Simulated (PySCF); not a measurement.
Gas-phase reaction: 2 Al(CH₃)F₂ + 3 CH₃CHF₂ = 2 Al(CH₃)₂F + 2 CF₄ + 2 CH₃

Energies from PySCF, thermal terms from the rigid-rotor harmonic-oscillator model, ideal gas at 1 bar. † marks an energy on the PBE0/def2-TZVP geometry and frequencies; other levels use their own. CCSD(T) freezes the core. 6-31G* has spherical d functions here. Open shells (unrestricted): CH₃ (multiplicity 2); the rest are closed-shell singlets. B3LYP is the form with VWN-RPA correlation. Methyl groups turn as free rotors in Al(CH₃)F₂, Al(CH₃)₂F. Al(CH₃)F₂, Al(CH₃)₂F: computed as isolated molecules; such fragments, hydroxides, amides, oligomers or adducts are transient or little studied in the gas. CCSD(T) isn't extrapolated to the basis-set limit; its ΔH°(298 K) is 636.0 kJ in def2-SVP and 685.0 kJ in def2-TZVPP. The harmonic model lacks anharmonicity and excited electronic states, which grow with temperature; levels with a mode under 35 cm⁻¹ are left out. Internal rotation in CH₃CHF₂ is treated as a harmonic vibration of one conformer, which makes the entropy rough.

ΔH° and ΔS° at 298 K: B3LYP/6-31G* 639 kJ, 118 J/K; B3LYP/def2-TZVP† 684 kJ, 115 J/K; BLYP/def2-TZVP† 685 kJ, 115 J/K; CCSD(T)/def2-SVP† 636 kJ, 115 J/K.

**Question.** With the heat capacities included, give log10 K (1 bar) at 500, 600, 800, 1200, 2000 K from B3LYP/6-31G*, B3LYP/def2-TZVP†, BLYP/def2-TZVP†, CCSD(T)/def2-SVP†.

**Answer.** 
| T (K) | B3LYP/6-31G* | B3LYP/def2-TZVP† | BLYP/def2-TZVP† | CCSD(T)/def2-SVP† |
|---|---|---|---|---|
| 500 | -60.4 | -65.2 | -65.4 | -60.2 |
| 600 | -49.2 | -53.2 | -53.3 | -49.0 |
| 800 | -35.1 | -38.2 | -38.2 | -35.0 |
| 1200 | -21.0 | -23.1 | -23.2 | -21.0 |
| 2000 | -9.8 | -11.2 | -11.2 | -9.9 |
